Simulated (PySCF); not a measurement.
Gas-phase reaction: 3 GaBr + 3 HBr ⇌ 2 GaBr3 + GaH3

Method: PySCF energies plus ideal-gas RRHO corrections (1 bar). † marks an energy on the PBE0/def2-TZVP geometry and frequencies; other levels use their own. 6-31G* has spherical d functions here. All species are closed-shell singlets. B3LYP is the form with VWN-RPA correlation. Br, Ga: all electrons, no relativistic terms. GaH3: computed as isolated molecules; such fragments, hydroxides, amides, oligomers or adducts are transient or little studied in the gas. The harmonic model lacks anharmonicity and excited electronic states, which grow with temperature; levels with a mode under 35 cm⁻¹ are left out. Soft modes under 120 cm⁻¹ make the harmonic entropy rough for GaBr3.

ΔH° and ΔS° at 298 K: B3LYP/6-31G* -216 kJ, -410 J/K; BLYP/def2-TZVP† -167 kJ, -412 J/K; M06-2X/def2-TZVP† -345 kJ, -412 J/K.

Problem. With the heat capacities included, give log10 K (1 bar) at 500, 800, 1000, 1200, 1800 K from B3LYP/6-31G*, BLYP/def2-TZVP†, M06-2X/def2-TZVP†.

Solution. 
| T (K) | B3LYP/6-31G* | BLYP/def2-TZVP† | M06-2X/def2-TZVP† |
|---|---|---|---|
| 500 | 1.2 | -4.1 | 14.5 |
| 800 | -7.1 | -10.4 | 1.2 |
| 1000 | -9.8 | -12.4 | -3.1 |
| 1200 | -11.5 | -13.7 | -6.0 |
| 1800 | -14.2 | -15.8 | -10.6 |
